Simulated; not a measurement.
Subject: the energy of the reaction as written. Reaction: 3 cell B → cell A. A negative value means that the right-hand side lies lower.

Cell A: a sheet of composition Mo3Te6 built on MoTe2 (P6₃/mmc) (0001), with 6 atoms on that crystal's sites, 9 atoms, hexagonal cell of 6.06 Å (31.8 Å²), symmetry P31m, 3.9 Å thick under 16 Å of vacuum, in-plane vectors held at the crystal's; planes from bottom to top: Te3 | Mo3 | Te3; partly filled levels (a metallic host or states in the gap) with PBE; spin state with PBE: run without spin, k-point mesh 6×6×1.
```xyz
9
Lattice="6.0563 0.0000 0.0000 -3.0281 5.2449 0.0000 0.0000 0.0000 19.6393" Properties=species:S:1:pos:R:3 pbc="T T T"
Mo    -0.1177     0.2039     9.7446
Te    -1.0094     1.7483    11.7503
Te     1.0897     1.7483     7.8913
Mo     3.2635     1.7483     9.7446
Te     2.0188     3.4966    11.4927
Te    -2.0589     3.5661     7.8913
Mo    -0.1177     3.2927     9.7446
Te     2.0188     0.0000    11.4927
Te     3.9974    -0.0695     7.8913
```

Cell B: a layer of MoTe2 (P6₃/mmc), 3 atoms, hexagonal cell of 3.50 Å (10.6 Å²), symmetry P-6m2, 3.6 Å thick under 16 Å of vacuum, in-plane vectors held at the crystal's; planes from bottom to top: Te | Mo | Te; all atoms within 0.5 Å of the crystal's sites, so no reconstruction; spin state with PBE: run without spin, k-point mesh 9×9×1.
```
CELL_PARAMETERS angstrom
      3.49659     0.00000     0.00000
     -1.74830     3.02814     0.00000
      0.00000     0.00000    19.17753
ATOMIC_POSITIONS crystal
  Mo 0.66667 0.33333 0.50000
  Te 0.33333 0.66667 0.40511
  Te 0.33333 0.66667 0.59489
```

All numbers come from an electronic-structure code, plane waves with PAW, the program's default PAW set, cutoff 420 eV, 500 eV for r2SCAN. The structures are at rest with PBE+D3(BJ), within the held lattices; other levels are single points on them. HSE06 runs on coarser k-point meshes, mended by the PBE difference between the two meshes. Some cells are metallic or hold partly filled levels, where a hybrid on a coarse mesh is less sure. Neutral cells; Fermi-Dirac smearing of at most 0.05 eV in the solids, energies taken to zero width. The lattices are those relaxed with PBE+D3(BJ) or held as stated, so at other levels the solids can be strained, which adds to the spread. A dispersion term (D3(BJ), or D4 for r2SCAN) was computed beside these levels and is taken off wherever the name lacks it. Nuclei at rest; no vibrational terms. No structure search was made; lower ones may exist. The runs are scalar-relativistic, without spin-orbit coupling. The d electrons get no Hubbard U. The cells' k-point meshes differ in density, so the last digit is unsettled. Cell A has symmetry P31m and got no random move, so less symmetric positions, which may lie lower, weren't tried.

Task: Estimate the value that r2SCAN+D4 returns for this input.

Result: 1.44 eV, for 3 cell B → cell A.

Task: How does the value move with the functional?

Result: 
```csv
Level,value (eV),less r2SCAN+D4
PBE,1.37,-0.07
PBE+D3(BJ),1.39,-0.05
r2SCAN,1.43,-0.01
HSE06,1.69,0.25
```

The levels span 0.32 eV, from PBE (1.37) to HSE06 (1.69).
